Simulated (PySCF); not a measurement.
Gas-phase reaction: SnCl₃ + H ⇌ SnHCl + 2 Cl

Energies from PySCF, thermal terms from the rigid-rotor harmonic-oscillator model, ideal gas at 1 bar. † marks an energy on the PBE0/def2-TZVP geometry and frequencies; other levels use their own. MP2 freezes the core. Open shells (unrestricted): SnCl₃ (multiplicity 2), H (multiplicity 2), Cl (multiplicity 2, electronic degeneracy 6); the rest are closed-shell singlets. Spin-orbit splitting is ignored; it lowers the true energy and changes the entropy of Cl. B3LYP is the form with VWN-RPA correlation. Sn: scalar-relativistic def2 core potential, no spin-orbit coupling. SnCl₃, SnHCl: computed as isolated molecules; such fragments, hydroxides, amides, oligomers or adducts are transient or little studied in the gas. MP2 isn't extrapolated to the basis-set limit; its ΔH°(298 K) is 313.4 kJ in def2-SVP and 335.4 kJ in def2-TZVPP. The harmonic model lacks anharmonicity and excited electronic states, which grow with temperature; levels with a mode under 35 cm⁻¹ are left out. Soft modes under 120 cm⁻¹ make the harmonic entropy rough for SnCl₃.

ΔH° and ΔS° at 298 K: B3LYP/def2-TZVP† 282 kJ, 144 J/K; HF/def2-TZVP† 229 kJ, 144 J/K; MP2/def2-TZVPP† 335 kJ, 144 J/K; PBE/def2-SVP 344 kJ, 141 J/K.

Q: With the heat capacities included, give log10 K (1 bar) at 800, 1000, 1200, 1400, 2000 K from B3LYP/def2-TZVP†, HF/def2-TZVP†, MP2/def2-TZVPP†, PBE/def2-SVP.

A: 
```tsv
T (K)	B3LYP/def2-TZVP†	HF/def2-TZVP†	MP2/def2-TZVPP†	PBE/def2-SVP
800	-11.1	-7.6	-14.6	-15.3
1000	-7.5	-4.7	-10.3	-10.9
1200	-5.1	-2.8	-7.4	-8.0
1400	-3.4	-1.4	-5.4	-5.9
2000	-0.4	1.0	-1.8	-2.2
```
